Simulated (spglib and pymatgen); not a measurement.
## Li3(CuO2)2 in C2

```cif
data_Cu4Li6O8
_chemical_formula_sum 'Li6 Cu4 O8'
_space_group_name_H-M_alt 'C2'
_space_group_IT_number 5
_space_group_name_Hall 'C 2y'
_cell_length_a 4.68029
_cell_length_b 9.46221
_cell_length_c 4.70274
_cell_angle_alpha 90.000
_cell_angle_beta 106.103
_cell_angle_gamma 90.000
loop_
_atom_site_label
_atom_site_type_symbol
_atom_site_symmetry_multiplicity
_atom_site_Wyckoff_symbol
_atom_site_fract_x
_atom_site_fract_y
_atom_site_fract_z
_atom_site_occupancy
Li1 Li 2 b 0.50000 0.96295 0.50000 1
Li2 Li 2 a 0.00000 0.96551 0.00000 1
Li3 Li 2 b 0.50000 0.54139 0.50000 1
Cu1 Cu 2 b 0.50000 0.24484 0.50000 1
Cu2 Cu 2 a 0.00000 0.25135 0.00000 1
O1 O 4 c 0.26221 0.38264 0.26526 1
O2 O 4 c 0.23780 0.11284 0.26913 1
```

Q: Decompose the zone-centre vibrations into irreducible representations and say which are IR or Raman active.

A: Point group 2, 9 atoms in the primitive cell, 27 modes. Γ = 11A + 16B. Acoustic: A + 2B. IR active: 10A + 14B. Raman active: 10A + 14B. Silent: none. (Labels as in phonopy's character tables, standard setting.)

Coordinates from mp-25317 of the Materials Project (computed, not measured). Worked out with spglib and pymatgen to 0.01 Å.
